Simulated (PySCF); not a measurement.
C$_{2}$H$_{8}$AsGaO$_{2}$ (SMILES C[O][Ga]([AsH2])[O]C), singlet, geometry from GFN2-xTB (such geometries of metal compounds can be far from the true shape) (in this run its highest filled SCF level lies above zero, so its values depend strongly on the basis, on diffuse functions most of all), atoms displaced at random by about 0.08 Å a coordinate; DF-PBE/STO-3G, gradient (PySCF).

Input for PySCF:
```python
from pyscf import gto, scf, dft

mol = gto.Mole()
mol.atom = '''
    Ga    0.21944641   -0.08140939   -0.27049500
    As   -0.40896822    0.65576029    1.86606580
    H    -0.41619365   -0.64781168    2.32175496
    H    -1.78350035    0.77946805    1.51881583
    O     1.29699040   -1.50125607   -0.39104485
    C     1.99724276   -2.48314321   -1.16635138
    H     2.51177417   -3.00476888   -0.61139286
    H     1.28008467   -3.27614392   -1.57958269
    H     2.63901703   -1.98599142   -1.74704841
    O    -0.80705364    0.73186658   -1.59477837
    C    -1.04748671    0.98289546   -2.87167262
    H    -0.61304529    0.36576870   -3.43217758
    H    -2.18212198    0.97360712   -3.04271220
    H    -0.77434370    2.17034742   -3.23752112
'''
mol.basis = 'sto-3g'
mol.verbose = 3
mol.build()

mf = dft.RKS(mol)
mf.xc = 'pbe'
mf = mf.density_fit(auxbasis='def2-universal-jkfit')
mf.kernel()
g = mf.nuc_grad_method()
grad = g.kernel()
```

Q: Write the output that PySCF gives for this input, abridged.

A: 
```
converged SCF energy = -4340.16486633852
--------------- DFRKS gradients ---------------
         x                y                z
0 Ga    -0.0161086168     0.0400284783     0.0587236686
1 As    -0.0381848817    -0.0370262074     0.0402388187
2 H     0.0096569264     0.0401938492    -0.0165731682
3 H     0.0235635589     0.0052868068     0.0015028710
4 O     0.0688568980    -0.0825664327    -0.0459314807
5 C     0.2099961590    -0.0648487031     0.0819887292
6 H    -0.1405167500     0.1335992188    -0.1624643351
7 H    -0.0125804045    -0.0239749725     0.0171749938
8 H    -0.0645059554    -0.0435298492     0.0926633813
9 O    -0.0478024906     0.0323072631    -0.1735288825
10 C     0.1070131678    -0.1950560483    -0.0254569150
11 H    -0.0922506406     0.1294901346     0.1448863256
12 H    -0.0127100838     0.0052695573     0.0050818610
13 H     0.0056370741     0.0606514613    -0.0181478110
----------------------------------------------
```
